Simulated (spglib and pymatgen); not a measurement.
Simulated powder pattern, Cu Kα1, λ = 1.54056 Å (kinematic, ideal powder, no thermal factors, no anomalous dispersion; the 14 strongest lines at most, above 1 %, up to 2θ = 90°):

| 2θ (°) | I/Imax (%) |
|---|---|
| 13.33 | 34 |
| 15.06 | 24 |
| 17.98 | 39 |
| 24.28 | 100 |
| 25.58 | 58 |
| 26.85 | 23 |
| 28.34 | 63 |
| 29.03 | 59 |
| 34.22 | 43 |
| 35.56 | 35 |
| 45.32 | 23 |
| 45.48 | 29 |
| 45.78 | 23 |
| 46.39 | 24 |

Question: Pick the candidate that matches the pattern.
A. HoWClO4, C2/m (No. 12), a = 10.3540 Å, b = 7.3243 Å, c = 6.9713 Å, α = γ = 90.00°, β = 107.84°
B. LuWClO4, P-1 (No. 2), a = 5.9863 Å, b = 6.5353 Å, c = 6.9597 Å, α = 73.44°, β = 77.17°, γ = 70.71°
C. HoTiClO3, C2/m (No. 12), a = 9.8230 Å, b = 3.9078 Å, c = 9.9036 Å, α = γ = 90.00°, β = 106.88°

Answer: A, HoWClO4, C2/m (No. 12), a = 10.3540 Å, b = 7.3243 Å, c = 6.9713 Å, α = γ = 90.00°, β = 107.84°

Other candidates: LuWClO4, DFT-relaxed, Materials Project mp-1103690; HoTiClO3, DFT-relaxed, Materials Project mp-1212080.

Structure: Materials Project mp-1103778, relaxed with DFT. By spglib and pymatgen, symprec 0.01 Å.
